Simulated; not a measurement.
The crystal is AlSe/AlSe (GaSe type multilayer).

The cell holds 8 atoms: 4 Al and 4 Se. Cell: a = 3.734 Å, b = 3.734 Å, c = 49.400 Å, α = 90.0°, β = 90.0°, γ = 120.0°. Regions: layer 1 (AlSe), 4 atoms (2 Al and 2 Se); layer 2 (AlSe), 4 atoms (2 Al and 2 Se). Vacuum lies along c.

```xyz
8
Lattice="3.7341 0.0000 0.0000 -1.8670 3.2338 0.0000 0.0000 0.0000 49.4000" Properties=species:S:1:pos:R:3
Al    0.0000    2.1559   21.8983
Al    0.0000    2.1559   19.3349
Se    1.8670    1.0779   23.0691
Se    1.8670    1.0779   18.1619
Al    1.8670    1.0779   30.0651
Al    1.8670    1.0779   27.5017
Se    0.0000    2.1559   31.2381
Se    0.0000    2.1559   26.3309
```

The structure was relaxed with PBE-D3(BJ). In the band run's own cell and settings the largest force is 0.09 eV/Å. The runs that relaxed it are not among those shown.

Gaps computed with an electronic-structure code without a self-energy: PBE 1.61 eV, PBE+SOC 1.59 eV and HSE06 2.27 eV.

Question: What gap should G0W0 on PBE give (6×6×1 mesh, 478 empty bands, screening to 50 eV, PAW set soft_1 files)?

About 2.56 eV: on its mesh the run moves the gap from 1.63 eV by +0.95 eV, and the mesh misses the edges by 0.02 eV. Among the scalar-relativistic levels given, HSE06 is nearest (−0.29 eV). Bands and cutoff are finite, so the gap is not at the basis limit. The miss can reach some tenths of an eV and take either sign; the mesh is an error of its own. The mesh in the plane is coarse for a sheet; gap and any exciton binding can still move on denser ones. The many-body steps are scalar-relativistic: spin-orbit coupling is not in them.

Measured cost of this study's runs, whether or not they are used above (AlSe, 8 atoms, k-mesh 6×6×1, cutoff 420 eV), all on 4 threads of Arm Neoverse V2, shared host:

| run | level | empty bands | screening cutoff | frequencies | wall time |
| --- | --- | --- | --- | --- | --- |
| SCF and bands | PBE | – | – | – | 8.9 s |
| G0W0 | PBE | 478 | 50 eV | contour deformation | 4.7 min |
| SCF and bands | HSE06 | – | – | – | 3.8 min |
| SCF and bands | PBE, spin-orbit | – | – | – | 46 s |

[Paths, hosts, dates, memory and timing lines, banners, echoed tables and standing remarks are left out of the program output.]

[Logs are printed without paths, hosts, clocks, repeated set-up lines and the standing remarks that a program may print on its own settings, such as how far it seeks lower states.]

[Runs of the session that timed out or met a known fault of the program may be left out.]

[Cells called generated may have been cut or substituted from an entry of the Crystallography Open Database or the Materials Project.]

[Hosts, paths, dates, database ids (printed as entryN), source tags and the programs' standing remarks are cut or masked in the printed files.]
